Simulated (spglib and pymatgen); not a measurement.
Space group P-1 (No. 2); a = 4.1533 Å, b = 10.9774 Å, c = 11.0937 Å, α = 102.84°, β = 90.29°, γ = 94.46°

```csv
atom,site,symmetry,x,y,z
Ce,2i,1,0.6202,0.1670,0.0177
Ce,2i,1,0.2424,0.3617,0.8306
Ce,2i,1,0.6256,0.1725,0.5612
Ce,2i,1,0.0144,0.0214,0.7599
C,2i,1,0.4920,0.1523,0.7855
C,2i,1,0.1363,0.0409,0.0048
C,2i,1,0.2387,0.7616,0.1946
C,2i,1,0.1345,0.0388,0.5164
Br,2i,1,0.1935,0.3883,0.5772
Br,2i,1,0.1999,0.4031,0.1106
Br,2i,1,0.5858,0.2044,0.2959
```

Question: Decompose the zone-centre vibrations into irreducible representations and say which are IR or Raman active.

Answer: Point group -1, 22 atoms in the primitive cell, 66 modes. Γ = 33Ag + 33Au. Acoustic: 3Au. IR active: 30Au. Raman active: 33Ag. Silent: none. (Labels as in phonopy's character tables, standard setting.)

Question: State what symmetry allows for the dielectric, piezoelectric and elastic tensors.

Answer: 
- Point group: -1
- Centre of inversion: yes
- Chiral (Sohncke) group: no
- Spontaneous polarisation: forbidden
- Dielectric tensor: 6 independent; non-zero ε11, ε22, ε33, ε23, ε13, ε12
- Piezoelectric tensor: all zero
- Elastic tensor: 21 independent; non-zero C11, C12, C13, C14, C15, C16, C22, C23, C24, C25, C26, C33, C34, C35, C36, C44, C45, C46, C55, C56, C66

(Cartesian frame: a along x, b in the xy plane; Voigt indices.)

Coordinates from mp-569330 of the Materials Project (computed, not measured). (spglib and pymatgen; tolerance 0.01 Å.)
